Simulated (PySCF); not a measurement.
Gas-phase reaction: 2 SiHF3 + 4 HOF = 2 SiF2(OH)2 + 2 H + 3 F2

Energies from PySCF, thermal terms from the rigid-rotor harmonic-oscillator model, ideal gas at 1 bar. † marks an energy on the PBE0/def2-TZVP geometry and frequencies; other levels use their own. MP2 and CCSD(T) freeze the core. Open shells (unrestricted): H (multiplicity 2); the rest are closed-shell singlets. B3LYP is the form with VWN-RPA correlation. No R ln 2 is added for the mirror-image form of SiF2(OH)2. SiF2(OH)2: computed as isolated molecules; such fragments, hydroxides, amides, oligomers or adducts are transient or little studied in the gas. MP2 isn't extrapolated to the basis-set limit; its ΔH°(298 K) is 191.0 kJ in def2-SVP and 187.8 kJ in def2-TZVPP. CCSD(T) isn't extrapolated to the basis-set limit; its ΔH°(298 K) is 232.4 kJ in def2-SVP and 221.5 kJ in def2-TZVPP. The harmonic model lacks anharmonicity and excited electronic states, which grow with temperature; levels with a mode under 35 cm⁻¹ are left out. Internal rotation in SiF2(OH)2 is treated as a harmonic vibration of one conformer, which makes the entropy rough.

```csv
level,"ΔE electronic, kJ","ΔH°(298 K), kJ","ΔS°(298 K), J/K","ΔG°(1000 K), kJ"
B3LYP/def2-TZVP†,294,263,25,211
BLYP/def2-TZVP†,306,274,25,222
CCSD(T)/def2-SVP†,264,232,25,180
MP2/def2-SVP†,222,191,25,139
PBE/def2-TZVP†,275,244,25,192
PBE0/def2-SVP†,267,236,25,184
PBE0/def2-TZVP,260,228,25,176
r2SCAN/def2-TZVP†,253,221,25,169
```
ΔH° is lowest at MP2/def2-SVP† and highest at BLYP/def2-TZVP†. No reference value is set beside these.
